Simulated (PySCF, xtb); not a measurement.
C2H3BO3, SMILES B1(O)C(=O)CO1.

GFN2-xTB run with xtb 6.7.1 at its own geometry gives an orbital gap of 2.62 eV and a dipole moment of 0.94 D.

Coordinates come from a PBE0-D3(BJ)/def2-SVP optimisation. The structure was generated by enumeration, and PubChem lists no compound with its InChIKey, so it may never have been made. One conformer was computed; it need not be the lowest.

### Question
What does PBE/def2-TZVP run with PySCF give? (The exact figures need the calculation; the answer reports its results.)

### Answer
gap 2.68 eV (levels -5.69 and -3.01 eV), dipole 0.43 D.
